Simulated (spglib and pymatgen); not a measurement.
**CaCu$_{9}$Sn$_{4}$: a form to analyse**

CaCu₉Sn₄: tetragonal, a = 8.6704 Å, b = 8.6704 Å, c = 12.4597 Å, α = 90.00°, β = 90.00°, γ = 90.00°.

Q: Give the spacings of the planes (0 -2 3) and (-2 1 3) and the angle between them.

A: d(0 -2 3) = 2.999 Å, d(-2 1 3) = 2.834 Å, angle between normals 74.5°; both lie in the zone [-9 -6 -4].

Q: Compute d for (-1 1 3) and (-1 0 1) and their interplanar angle.

A: d(-1 1 3) = 3.439 Å, d(-1 0 1) = 7.117 Å, angle between normals 37.0°; both lie in the zone [1 -2 1].

Q: Give the spacings of the planes (110) and (031) and the angle between them.

A: d(110) = 6.131 Å, d(031) = 2.815 Å, angle between normals 46.5°; both lie in the zone [1 -1 3].

The structure is the DFT-relaxed one (GGA, GGA+U or r2SCAN) of Materials Project entry mp-571034. (spglib and pymatgen; tolerance 0.01 Å.)
